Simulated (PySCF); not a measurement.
Gas-phase reaction: 4 GeHCl + 4 H = GeCl4 + Ge3H8

Energies from PySCF, thermal terms from the rigid-rotor harmonic-oscillator model, ideal gas at 1 bar. † marks an energy on the PBE0/def2-TZVP geometry and frequencies; other levels use their own. 6-31G* has spherical d functions here. Open shells (unrestricted): H (multiplicity 2); the rest are closed-shell singlets. B3LYP is the form with VWN-RPA correlation. Ge: all electrons, no relativistic terms. GeHCl: computed as isolated molecules; such fragments, hydroxides, amides, oligomers or adducts are transient or little studied in the gas.

| level | ΔH°(298 K), kJ |
|---|---|
| B3LYP/6-31G* | -1255 |
| HF/6-31G* | -1088 |
| PBE0/def2-TZVP | … |
| LDA/def2-TZVP† | -1522 |
| ωB97M-V/def2-TZVP† | … |
| ωB97X-V/def2-TZVP† | … |

**Question.** Fill in the missing entries.

**Answer.** 
- PBE0/def2-TZVP, ΔH°(298 K), kJ: -1349
- ωB97M-V/def2-TZVP†, ΔH°(298 K), kJ: -1345
- ωB97X-V/def2-TZVP†, ΔH°(298 K), kJ: -1399
